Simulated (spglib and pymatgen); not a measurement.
Simulated powder pattern, Co Kα, λ = 1.79026 Å (kinematic, ideal powder, no thermal factors, no anomalous dispersion; the 14 strongest lines at most, above 1 %, up to 2θ = 90°):

```
2θ (°)  I/Imax (%)
------  ----------
11.60           36
27.67          5.8
28.30           14
32.89          9.9
36.49          100
45.42           17
47.67           11
48.94           49
50.48          5.7
62.56           21
70.72           21
81.58          7.1
83.25           20
89.11          5.2
```

Q: Pick the candidate that matches the pattern.
A. La2Cu2I, P6₃/mmc (No. 194), a = b = 4.2951 Å, c = 17.3346 Å, α = β = 90.00°, γ = 120.00°
B. La2Rh2I, P6₃/mmc (No. 194), a = b = 4.3219 Å, c = 17.7199 Å, α = β = 90.00°, γ = 120.00°
C. Rb2LaI5, Pnma (No. 62), a = 14.8206 Å, b = 10.1285 Å, c = 9.3659 Å, α = β = γ = 90.00°
D. LaCI, C2/m (No. 12), a = 7.6404 Å, b = 4.2028 Å, c = 10.8570 Å, α = γ = 90.00°, β = 93.58°

A: B, La2Rh2I, P6₃/mmc (No. 194), a = b = 4.3219 Å, c = 17.7199 Å, α = β = 90.00°, γ = 120.00°

Other candidates: La2Cu2I, DFT-relaxed, Materials Project mp-1207039; Rb2LaI5, DFT-relaxed, Materials Project mp-1209667; LaCI, DFT-relaxed, Materials Project mp-1206182.

Coordinates from mp-1206875 of the Materials Project (computed, not measured). By spglib and pymatgen, symprec 0.01 Å.
